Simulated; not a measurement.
# Se on Cu(111): change of the work function, part 3 of 4

How does Se on the fcc site change the work function of Cu(111) as the layer fills?

Plane-wave DFT, PBE, built-in PAW.

So far, work function, upper face (eV): step 2 (the clean slab) 4.79; step 3 (37 atoms, coverage 0.111 ML, cell 3x3) 5.03.

## (4) The covered slab, k-mesh 6×6×1, coverage 0.25 ML

System of this step: Se/Cu(111). The cell holds 17 atoms: 16 Cu and 1 Se. Its edges and angles: a = 5.105 Å, b = 5.105 Å, c = 26.389 Å, α = 90.0°, β = 90.0°, γ = 60.0°. Vacuum lies along c.

Another coverage, to see how the dipoles act on each other as their distance changes.

Input file input.yaml:

```yaml
crystal:
  lattice:
    - [5.1053109602, 1.0e-10, 0.0]
    - [2.5526554801, 4.4213289858, 0.0]
    - [0.0, 0.0, 26.3893181906]
  atoms:
    - { symbol: Cu, position: [0.0, 0.0, 0.3410470833] }
    - { symbol: Cu, position: [0.1666666667, 0.1666666667, 0.4200273153] }
    - { symbol: Cu, position: [0.3333333333, 0.3333333333, 0.4990075473] }
    - { symbol: Cu, position: [0.0, 0.0, 0.5779877792] }
    - { symbol: Cu, position: [0.0, 0.5, 0.3410470833] }
    - { symbol: Cu, position: [0.1666666667, 0.6666666667, 0.4200273153] }
    - { symbol: Cu, position: [0.3333333333, 0.8333333333, 0.4990075473] }
    - { symbol: Cu, position: [0.0, 0.5, 0.5779877792] }
    - { symbol: Cu, position: [0.5, 0.0, 0.3410470833] }
    - { symbol: Cu, position: [0.6666666667, 0.1666666667, 0.4200273153] }
    - { symbol: Cu, position: [0.8333333333, 0.3333333333, 0.4990075473] }
    - { symbol: Cu, position: [0.5, 0.0, 0.5779877792] }
    - { symbol: Cu, position: [0.5, 0.5, 0.3410470833] }
    - { symbol: Cu, position: [0.6666666667, 0.6666666667, 0.4200273153] }
    - { symbol: Cu, position: [0.8333333333, 0.8333333333, 0.4990075473] }
    - { symbol: Cu, position: [0.5, 0.5, 0.5779877792] }
    - { symbol: Se, position: [0.1666666667, 0.1666666667, 0.6589529167] }
kpoints:
  mp_grid: { grid: [6, 6, 1] }
hamiltonian:
  xc: pbe
scf:
  occupations: { method: fermi_dirac, width: 0.1 }
  convergence: { dr2_threshold: 1.0e-08 }
efield:
  axis: 3
  dipole_correction: true
  ramp_position: 0.97
  ramp_width: 0.06
relax:
  f_tol: 0.02
  max_steps: 60
  constraints: [{ sites: [0, 1, 4, 5, 8, 9, 12, 13] }]
output:
  dos: { projected: true, e_range: [-8, 4] }
  write_potential: true
  write_density: true
  volumetric_format: npy
  elf: true
```

Run with:

```bash
$ dft run input.yaml --threads 4 --pin off --max-ram 16384MiB --backend cpu --events-out ev --progress --plain --runs-dir out
```

Numbers of over 12 decimals in the logs are rounded to 6 here.

What it wrote:

```text
[...]
Crystal: 17 atoms, lattice volume = 595.667 Å³
Basis set: ecut = 420 eV, 11723 PW (Γ), exchange–correlation on 72×72×360 points (8 copies of the dense FFT grid, shifted against one another)
Bands: 192, of which v1, the nominal top of the filled ones, is band 160 counted from 1 (159 counted from 0)
Symmetry: 6 space group operations
[...]
k-points: 7 of 36 (time reversal used)
[...]
SCF iter   1: F=—  HF=-111469.054905 eV  |F-HF|=—  |Δ(HF+E_count)|=         —  Δρ=2.94e-3  dr2=5.02e-1  ethr=1.77e-3  p=-0.098 e·Å  D=-2.98e-2 V/Å  ΔV_dip=0.79 eV  dr2_dipole=2.30e-1  V_vac-E_F(+/−)=5.49/4.70 eV  ⟨swp⟩=6.9  Hψ=5541  notcnv=0  defer=103
[...]
SCF iter  12: F=-111469.065018 eV  HF=-111469.065018 eV  |F-HF|=5.85e-8  |Δ(HF+E_count)|=   1.17e-7  Δρ=8.19e-7  dr2=2.93e-9  ethr=3.13e-12  p=-0.089 e·Å  D=-2.71e-2 V/Å  ΔV_dip=0.72 eV  dr2_dipole=9.88e-11  V_vac-E_F(+/−)=5.55/4.83 eV  ⟨swp⟩=16.4  Hψ=11323  notcnv=0
SCF 1 converged in 12 iterations: F = -111469.065018 eV  dr2 = 2.93e-9
[...]
relax step   1: F+E_penalty+E_count = -111469.06501797 eV  Δ(F+E_penalty+E_count) = +0.000e0 eV  max|allowed force component| = 2.342e0 eV/Å  Δτ_max = 0.0000 Å  (12 SCF iters, accepted)
[...]
SCF iter  11: F=-111469.441217 eV  HF=-111469.441217 eV  |F-HF|=1.56e-7  |Δ(HF+E_count)|=   1.17e-7  Δρ=1.10e-6  dr2=8.55e-9  ethr=3.13e-12  p=-0.057 e·Å  D=-1.74e-2 V/Å  ΔV_dip=0.46 eV  dr2_dipole=8.40e-10  V_vac-E_F(+/−)=5.28/4.82 eV  ⟨swp⟩=14.3  Hψ=10061  notcnv=0
SCF 2 converged in 11 iterations: F = -111469.441217 eV  dr2 = 8.55e-9
relax step   2: F+E_penalty+E_count = -111469.44121745 eV  Δ(F+E_penalty+E_count) = -3.762e-1 eV  max|allowed force component| = 9.890e-1 eV/Å  Δτ_max = 0.1949 Å  (11 SCF iters, accepted)
SCF iter   1: F=—  HF=-111469.514954 eV  |F-HF|=—  |Δ(HF+E_count)|=         —  Δρ=2.44e-3  dr2=1.15e-1  ethr=4.27e-4  p=-0.057 e·Å  D=-1.74e-2 V/Å  ΔV_dip=0.46 eV  dr2_dipole=4.53e-2  V_vac-E_F(+/−)=5.26/4.80 eV  ⟨swp⟩=4.0  Hψ=2728  notcnv=0  defer=134
[...]
SCF iter  11: F=-111469.505586 eV  HF=-111469.505586 eV  |F-HF|=7.12e-8  |Δ(HF+E_count)|=   9.76e-8  Δρ=8.88e-7  dr2=4.17e-9  ethr=3.13e-12  p=-0.041 e·Å  D=-1.23e-2 V/Å  ΔV_dip=0.33 eV  dr2_dipole=4.92e-10  V_vac-E_F(+/−)=5.14/4.82 eV  ⟨swp⟩=13.0  Hψ=9489  notcnv=0
SCF 3 converged in 11 iterations: F = -111469.505586 eV  dr2 = 4.17e-9
relax step   3: F+E_penalty+E_count = -111469.50558609 eV  Δ(F+E_penalty+E_count) = -6.437e-2 eV  max|allowed force component| = 2.498e-1 eV/Å  Δτ_max = 0.1224 Å  (11 SCF iters, accepted)
[...]
relax step   4: F+E_penalty+E_count = -111469.51234278 eV  Δ(F+E_penalty+E_count) = -6.757e-3 eV  max|allowed force component| = 3.307e-2 eV/Å  Δτ_max = 0.0131 Å  (10 SCF iters, accepted)
SCF iter   1: F=—  HF=-111469.512783 eV  |F-HF|=—  |Δ(HF+E_count)|=         —  Δρ=2.50e-4  dr2=1.97e-4  ethr=6.14e-7  p=-0.043 e·Å  D=-1.30e-2 V/Å  ΔV_dip=0.34 eV  dr2_dipole=1.14e-5  V_vac-E_F(+/−)=5.16/4.82 eV  ⟨swp⟩=3.0  Hψ=2462  notcnv=0  defer=93
[...]
SCF iter   8: F=-111469.512615 eV  HF=-111469.512615 eV  |F-HF|=4.19e-9  |Δ(HF+E_count)|=   1.13e-8  Δρ=9.59e-7  dr2=4.10e-9  ethr=3.13e-12  p=-0.043 e·Å  D=-1.31e-2 V/Å  ΔV_dip=0.35 eV  dr2_dipole=6.81e-11  V_vac-E_F(+/−)=5.16/4.82 eV  ⟨swp⟩=12.3  Hψ=9871  notcnv=0
SCF 5 converged in 8 iterations: F = -111469.512615 eV  dr2 = 4.10e-9
relax step   5: F+E_penalty+E_count = -111469.51261496 eV  Δ(F+E_penalty+E_count) = -2.722e-4 eV  max|allowed force component| = 1.348e-2 eV/Å  Δτ_max = 0.0042 Å  (8 SCF iters, accepted)
[...]
SCF converged after 8 iterations
Free energy (F): -111469.512615 eV
[...]
Internal energy: -111469.309503 eV  (E = F + TS)
E sigma→0 (E₀):  -111469.411059 eV
Entropy (-TS):   -0.203112 eV (-11.948 meV/atom)
Fermi energy:    2.463291 eV
Dipole field:    D = -0.013120 V/Å  (p = -0.043190 e·Å, saw-weighted, corrected)
Work function:   Φ+ = 5.1634 eV   Φ− = 4.8171 eV
[...]
--- Forces (eV/Å), atoms counted from 1 ---
  atom   1  Cu    -0.04282137    -0.02472293    -0.00106717
  atom   2  Cu     0.00000000    -0.00000000     0.04399814
  atom   3  Cu    -0.00254599    -0.00146993    -0.00070672
  atom   4  Cu     0.00262252     0.00151411     0.00434717
  atom   5  Cu    -0.00000000     0.04944586    -0.00106717
  atom   6  Cu    -0.04582526     0.02645723    -0.02290627
  atom   7  Cu    -0.00000000     0.00293985    -0.00070672
  atom   8  Cu     0.00000000    -0.00302822     0.00434717
  atom   9  Cu     0.04282137    -0.02472293    -0.00106717
  atom  10  Cu     0.00000000    -0.05291445    -0.02290627
  atom  11  Cu     0.00254599    -0.00146993    -0.00070672
  atom  12  Cu    -0.00262252     0.00151411     0.00434717
  atom  13  Cu    -0.00000000    -0.00000000     0.02711530
  atom  14  Cu     0.04582526     0.02645723    -0.02290627
  atom  15  Cu    -0.00000000    -0.00000000     0.00438186
  atom  16  Cu     0.00000000     0.00000000    -0.01347846
  atom  17  Se    -0.00000000     0.00000000    -0.00101390
  max |Σ_I F_I| component: 3.96e-6 eV/Å
--- Band table (eV; the first three rows and the last of 7) ---
  k-point 0: bands = [... 156 lower, 1.6571, 2.2569, 2.4554, 2.4554, 2.8225, 3.2999, 3.2999, 3.4891, ... 28 higher]
  k-point 1: bands = [... 156 lower, 1.5266, 1.9367, 2.2376, 2.3991, 2.4392, 2.9349, 3.0586, 3.5087, ... 28 higher]
  k-point 2: bands = [... 156 lower, 1.5569, 1.7576, 2.3003, 2.3758, 2.6426, 2.9439, 3.0952, 3.4531, ... 28 higher]
  k-point 6: bands = [... 156 lower, 1.1530, 1.3064, 1.5115, 2.3196, 2.4515, 3.0023, 4.3874, 4.4383, ... 28 higher]
--- Relaxed structure (5 steps of the walk, 5 accepted, 0 SCFs on fresh bases) ---
  F+E_penalty+E_count = -111469.51261496 eV   max|allowed force component| = 1.348e-2 eV/Å
  atoms:
[...]
- { symbol: Cu, position: [0.166667, 0.166667, 0.4200273153] }
    - { symbol: Cu, position: [0.333594, 0.333594, 0.498910] }
    - { symbol: Cu, position: [-0.00413378, -0.00413378, 0.578791] }
    - { symbol: Cu, position: [0.0, 0.500000, 0.3410470833] }
    - { symbol: Cu, position: [0.166667, 0.666667, 0.4200273153] }
    - { symbol: Cu, position: [0.333594, 0.832812, 0.498910] }
    - { symbol: Cu, position: [-0.00413378, 0.508268, 0.578791] }
    - { symbol: Cu, position: [0.500000, -1.7959490104087922e-17, 0.3410470833] }
    - { symbol: Cu, position: [0.666667, 0.166667, 0.4200273153] }
    - { symbol: Cu, position: [0.832812, 0.333594, 0.498910] }
    - { symbol: Cu, position: [0.508268, -0.00413378, 0.578791] }
    - { symbol: Cu, position: [0.500000, 0.500000, 0.3410470833] }
    - { symbol: Cu, position: [0.666667, 0.666667, 0.4200273153] }
    - { symbol: Cu, position: [0.833333, 0.833333, 0.500392] }
    - { symbol: Cu, position: [0.500000, 0.500000, 0.577853] }
    - { symbol: Se, position: [0.166667, 0.166667, 0.647028] }
```

Elapsed: 2.6 min, on 4 threads of Arm Neoverse V1, shared host; peak memory 2.8 GiB; 10 min of CPU time.

The steps of the relaxation:

| step | energy less that of the first step (eV) | largest force component (eV/Å) |
| --- | --- | --- |
| 1 | 0.0000 | 2.3423 |
| 2 | -0.3762 | 0.9890 |
| 3 | -0.4406 | 0.2498 |
| 4 | -0.4473 | 0.0331 |
| 5 | -0.4476 | 0.0135 |

The run keeps the 6 symmetry operations that it works with, so distortions that break them were not tested.

The atoms that moved most (Å):

| atom | dx | dy | dz | length |
| --- | --- | --- | --- | --- |
| Se17 | 0.000 | 0.000 | -0.315 | 0.315 |
| Cu4 | -0.032 | -0.018 | 0.021 | 0.042 |
| Cu12 | 0.032 | -0.018 | 0.021 | 0.042 |
| Cu8 | 0.000 | 0.037 | 0.021 | 0.042 |
| Cu15 | 0.000 | 0.000 | 0.037 | 0.037 |

Final coordinates:

```cif
data_structure
_symmetry_space_group_name_H-M 'P 1'
_symmetry_Int_Tables_number 1
_cell_length_a 5.1053
_cell_length_b 5.1053
_cell_length_c 26.3893
_cell_angle_alpha 90.000
_cell_angle_beta 90.000
_cell_angle_gamma 60.000
_cell_volume 595.67
loop_
_atom_site_label
_atom_site_type_symbol
_atom_site_fract_x
_atom_site_fract_y
_atom_site_fract_z
_atom_site_occupancy
Cu1 Cu 0.00000 0.00000 0.34105 1
Cu2 Cu 0.16667 0.16667 0.42003 1
Cu3 Cu 0.33359 0.33359 0.49891 1
Cu4 Cu 0.99587 0.99587 0.57879 1
Cu5 Cu 0.00000 0.50000 0.34105 1
Cu6 Cu 0.16667 0.66667 0.42003 1
Cu7 Cu 0.33359 0.83281 0.49891 1
Cu8 Cu 0.99587 0.50827 0.57879 1
Cu9 Cu 0.50000 0.00000 0.34105 1
Cu10 Cu 0.66667 0.16667 0.42003 1
Cu11 Cu 0.83281 0.33359 0.49891 1
Cu12 Cu 0.50827 0.99587 0.57879 1
Cu13 Cu 0.50000 0.50000 0.34105 1
Cu14 Cu 0.66667 0.66667 0.42003 1
Cu15 Cu 0.83333 0.83333 0.50039 1
Cu16 Cu 0.50000 0.50000 0.57785 1
Se17 Se 0.16667 0.16667 0.64703 1
```

This step gave:

| Item | Value |
| --- | --- |
| energy at zero smearing | -111469.4111 eV |
| work function, upper face | 5.163 eV |
| work function, lower face | 4.817 eV |
| dipole along the normal | -0.04319 e·Å |
| step between the vacuum levels | 0.3463 eV |

The density of states has structure finer than the step of the table below, so its rows give means over 0.25 eV, whole bins alone (the curve runs from -8 to 1.98 eV). Peaks (eV: height): -3.190: 80.7, -2.890: 85.0, -2.740: 103, -2.590: 88.9, -2.080: 89.7, -1.920: 80.0, -1.680: 99.7.

Density of states against energy, zero at the Fermi level; means over each step:

energy (eV), density of states (states/eV a cell) and a bar:
```
    -7.75          1 
    -7.50          2 #
    -7.25          2 #
    -7.00          2 
    -6.75          2 #
    -6.50          3 #
    -6.25          2 #
    -6.00          2 #
    -5.75          3 #
    -5.50          7 ##
    -5.25          7 ###
    -5.00          6 ##
    -4.75         18 #######
    -4.50         19 ########
    -4.25         26 ###########
    -4.00         34 ##############
    -3.75         36 ###############
    -3.50         43 ##################
    -3.25         44 ###################
    -3.00         57 ########################
    -2.75         67 #############################
    -2.50         55 #######################
    -2.25         51 ######################
    -2.00         67 #############################
    -1.75         70 ##############################
    -1.50         51 ######################
    -1.25         12 #####
    -1.00         12 #####
    -0.75          6 ##
    -0.50          5 ##
    -0.25          9 ###
     0.00          5 ##
     0.25          5 ##
     0.50          4 #
     0.75          8 ###
     1.00          4 #
     1.25          5 ##
     1.50          5 ##
     1.75          5 ##
```

Projected DOS per atom over height of the atomic layer and energy from the Fermi level. Layers: Cu4 Cu4 Cu4 Cu4 Se from below.

Ten even steps from '0' (0.02 states/eV) to '9' (4.93 states/eV), each cell a mean:
```
00000
00000
00000
00000
00001
00001
00013
54431
97770
75671
97671
45661
34352
24421
12221
01100
00000
00000
00000
00000
00000
00000
```
Columns: height of the atomic layer (Å) from 9 to 17.1 (not evenly spaced); rows upwards: energy from the Fermi level (eV) from -7.96 to 1.95.

Electrostatic potential energy in the ca plane at fractional y = 0.167, with atoms of Cu and Se within 0.2 Å of it. With pseudopotentials it is smooth inside the atoms' cores, unlike the true potential.

Values in eV, 8 rows by 16 columns, each cell a mean:
```
 -6 -11   3   1  -2 -14  -1 -14   2   3   7   7   8   8   8   7
  1  -1  -9 -19   1  -3   3  -3   5   7   7   8   8   8   8   7
  5   3 -21 -34   1   3   5   3   6   7   8   8   8   8   8   7
  1  -1  -9 -20   1  -2   3  -3   5   7   7   8   8   8   8   7
 -6 -11   3   1  -2 -14  -1 -14   2   3   7   7   8   8   8   7
  1  -1  -9 -19   1  -3   3  -2  -9 -12   4   7   8   8   8   7
  5   3 -21 -34   1   4   5   3 -11  -9   1   7   8   8   8   7
  1  -1  -9 -20   1  -2   3  -2  -9 -13   4   7   8   8   8   7
```
Columns run along c (16.0 Å, from fractional 0.31 to 0.92 of the cell; values clipped at the 3rd and 97th percentile), rows up along a (5.1 Å). Atoms in or near the plane, at fractional coordinates: Cu at (0.42, 0.17), Cu at (0.42, 0.67), Se at (0.65, 0.17).

ELF in the ca plane at fractional y = 0.167, with atoms of Cu and Se within 0.2 Å of it. It is the smooth field of the valence electrons, not physical close to the nuclei.

Values, 8 rows by 16 columns, each cell a mean:
```
0.17 0.18 0.22 0.21 0.19 0.18 0.19 0.18 0.39 0.67 0.43 0.06 0.00 0.00 0.00 0.00
0.20 0.20 0.20 0.24 0.21 0.18 0.21 0.19 0.18 0.19 0.09 0.01 0.00 0.00 0.00 0.00
0.28 0.28 0.29 0.53 0.24 0.25 0.24 0.26 0.15 0.03 0.00 0.00 0.00 0.00 0.00 0.00
0.21 0.20 0.20 0.24 0.21 0.18 0.21 0.19 0.18 0.17 0.08 0.01 0.00 0.00 0.00 0.00
0.17 0.18 0.22 0.21 0.19 0.18 0.19 0.18 0.39 0.66 0.42 0.06 0.00 0.00 0.00 0.00
0.20 0.20 0.20 0.24 0.21 0.19 0.19 0.19 0.61 0.75 0.69 0.15 0.01 0.00 0.00 0.00
0.27 0.28 0.29 0.53 0.25 0.25 0.21 0.28 0.53 0.50 0.76 0.19 0.01 0.00 0.00 0.00
0.20 0.20 0.20 0.24 0.21 0.18 0.20 0.20 0.61 0.75 0.69 0.15 0.01 0.00 0.00 0.00
```
Columns run along c (16.0 Å, from fractional 0.31 to 0.92 of the cell), rows up along a (5.1 Å). Atoms in or near the plane, at fractional coordinates: Cu at (0.42, 0.17), Cu at (0.42, 0.67), Se at (0.65, 0.17).

Valence density in the ca plane at fractional y = 0.167, with atoms of Cu and Se within 0.2 Å of it. It is the smooth field of the valence electrons, not physical close to the nuclei.

Ten steps, logarithmic in the rise over the least value, from '0' (0 e/Å³) to '9' (44 e/Å³), each cell a mean:
```
01221000110012321012221111000000000000000000
01221001110012321012210000000000000000000000
01111012431111110011110000000000000000000000
00010026873100100000100000000000000000000000
00000127994100000000000000000000000000000000
00110015773101100001100000000000000000000000
01111012321011110011110000000000000000000000
01221000110012321012221000000000000000000000
01221001110012321012211111100000000000000000
01111012431111110001111233210000000000000000
00010025873100100000011367520000000000000000
00000127994100000000011489621000000000000000
00110015773101100000111367420000000000000000
01111012321011110011111122210000000000000000
```
Columns run along c (16.0 Å, from fractional 0.31 to 0.92 of the cell), rows up along a (5.1 Å). Atoms in or near the plane, at fractional coordinates: Cu at (0.42, 0.17), Cu at (0.42, 0.67), Se at (0.65, 0.17).

The relaxation took 5 steps and lowered the energy by 0.45 eV; the largest force on the free atoms ends at 0.013 eV/Å.

By hand: a sheet of dipoles makes a step −p/(ε₀A) in the electron's potential. With e/ε₀ = 180.95 V·Å, p = -0.04319 e·Å and A = 22.57 Å², that is −180.95 × (-0.04319) / 22.57 = +0.346 eV, and the two vacuum levels of the run differ by +0.346 eV.

The covered face has 5.16 eV, +0.38 eV against the clean one; the bare back face has moved by +0.03 eV, a measure of how thin the slab is.

## (5) Adsorbate added, k-mesh 6×6×1, coverage 0.5 ML

System of this step: Se/Cu(111). The cell holds 18 atoms: 16 Cu and 2 Se. Its edges and angles: a = 5.105 Å, b = 5.105 Å, c = 26.389 Å, α = 90.0°, β = 90.0°, γ = 60.0°. Vacuum lies along c.

Another coverage, to see how the dipoles act on each other as their distance changes.

input.yaml, as its differences from that of step 4:

```diff
@@ -23,2 +23,3 @@
     - { symbol: Se, position: [0.1666666667, 0.1666666667, 0.6589529167] }
+    - { symbol: Se, position: [0.6666666667, 0.1666666667, 0.6589529167] }
 kpoints:
```

What it wrote:

```text
[...]
Crystal: 18 atoms, lattice volume = 595.667 Å³
Basis set: ecut = 420 eV, 11723 PW (Γ), exchange–correlation on 72×72×360 points (8 copies of the dense FFT grid, shifted against one another)
Bands: 202, of which v1, the nominal top of the filled ones, is band 168 counted from 1 (167 counted from 0)
Symmetry: 4 space group operations
[...]
- { symbol: Cu, position: [0.5, 0.500000, 0.3410470833] }
    - { symbol: Cu, position: [0.666667, 0.666667, 0.4200273153] }
    - { symbol: Cu, position: [0.833689, 0.832622, 0.500248] }
    - { symbol: Cu, position: [0.500663, 0.498673, 0.577379] }
    - { symbol: Se, position: [0.147483, 0.205033, 0.654436] }
    - { symbol: Se, position: [0.647483, 0.205033, 0.654436] }
[key lines of the parts left out:]
SCF converged after 9 iterations
Free energy (F): -116938.576579 eV
Fermi energy:    3.103597 eV
Dipole field:    D = 0.000306 V/Å  (p = 0.001008 e·Å, saw-weighted, corrected)
Work function:   Φ+ = 4.8337 eV   Φ− = 4.8417 eV
```

Elapsed: 5.8 min, on 4 threads; peak memory 3.4 GiB; 22 min of CPU time.

Relaxation path:

| step | energy less that of the first step (eV) | largest force component (eV/Å) |
| --- | --- | --- |
| 1 | 0.0000 | 0.5816 |
| 2 | -0.0873 | 0.2928 |
| 3 | -0.1228 | 0.1670 |
| 4 | -0.1301 | 0.0920 |
| 5 | -0.1315 | 0.0072 |

Forces are held to the 4 operations that the run works with; a distortion that breaks them can't arise in this run.

The atoms that moved most (Å):

```
atom     dx      dy      dz  length
Se18  0.000   0.170  -0.119   0.207
Se17  0.000   0.170  -0.119   0.207
Cu12  0.000  -0.049   0.042   0.064
 Cu4  0.000  -0.049   0.042   0.064
Cu15  0.000  -0.003   0.033   0.033
 Cu7  0.000  -0.003   0.033   0.033
 Cu8  0.000  -0.006  -0.016   0.017
Cu16  0.000  -0.006  -0.016   0.017
```

The relaxed structure:

```
Cu Se
1.0
     5.10531    0.00000    0.00000
     2.55266    4.42133    0.00000
     0.00000    0.00000   26.38932
Cu Se
16 2
Cartesian
  0.0000 0.0000 9.0000
  1.2763 0.7369 11.0842
  2.5527 1.4723 13.1516
  0.0000 -0.0492 15.2943
  1.2763 2.2107 9.0000
  2.5527 2.9476 11.0842
  3.8290 3.6813 13.2012
  1.2763 2.2048 15.2366
  2.5527 0.0000 9.0000
  3.8290 0.7369 11.0842
  5.1053 1.4723 13.1516
  2.5527 -0.0492 15.2943
  3.8290 2.2107 9.0000
  5.1053 2.9476 11.0842
  6.3816 3.6813 13.2012
  3.8290 2.2048 15.2366
  1.2763 0.9065 17.2701
  3.8290 0.9065 17.2701
```

(Continued in part 4 of 4.)

[Logs are printed without paths, hosts, clocks, repeated set-up lines and the standing remarks that a program may print on its own settings, such as how far it seeks lower states.]

[Hosts, paths, dates, database ids (printed as entryN), source tags and the programs' standing remarks are cut or masked in the printed files.]

[Maps of the electrostatic potential energy from the program leave out the sawtooth potential of an applied field or a dipole correction, so their vacuum need not be flat; planar profiles and work functions include it.]
